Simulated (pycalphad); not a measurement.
Computed with pycalphad from the COST 507 light-alloy database (1999), at 1 atm. These are 1990s assessments: newer ones move some temperatures and phases. Kinetics are ignored, which matters at the lower temperatures.

Cu-0.98Ni (at.%): equilibrium cooling sequence

| T (°C) | phases above | phases below |
|---|---|---|
| 1090.7 | liquid | fcc + liquid |
| 1088.5 | fcc + liquid | fcc |

Changes were sought between steps of 25 K, so a narrower field can be missed.
